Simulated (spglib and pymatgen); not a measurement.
Simulated powder pattern, Cu Kα, λ = 1.54184 Å (kinematic, ideal powder, no thermal factors, no anomalous dispersion; the 14 strongest lines at most, above 1 %, up to 2θ = 90°):

```tsv
2θ (°)	I/Imax (%)
15.56	33
30.05	19
31.42	100
36.44	31
39.85	21
47.93	11
52.49	48
55.10	10
62.47	42
65.59	9.5
73.81	5.5
77.42	6.8
85.93	17
88.73	14
```

Problem. Pick the candidate that matches the pattern.
A) VBiO4, Pbcn (No. 60), a = 5.1089 Å, b = 12.0557 Å, c = 5.3716 Å, α = β = γ = 90.00°
B) Lu2V2O7, Fd-3m, origin choice 1 (No. 227), a = b = c = 9.8613 Å, α = β = γ = 90.00°
C) Lu6TeO12, R-3, hexagonal axes (No. 148), a = b = 9.5355 Å, c = 9.0510 Å, α = β = 90.00°, γ = 120.00°
D) VOF, P2₁ (No. 4), a = 4.6079 Å, b = 4.6294 Å, c = 9.2332 Å, α = γ = 90.00°, β = 90.16°

Solution. B, Lu2V2O7, Fd-3m, origin choice 1 (No. 227), a = b = c = 9.8613 Å, α = β = γ = 90.00°

Other candidates: VOF, DFT-relaxed, Materials Project mp-764900; VBiO4, DFT-relaxed, Materials Project mp-540864; Lu6TeO12, DFT-relaxed, Materials Project mp-755804.

Coordinates from mp-20406 of the Materials Project (computed, not measured). By spglib and pymatgen, symprec 0.01 Å.
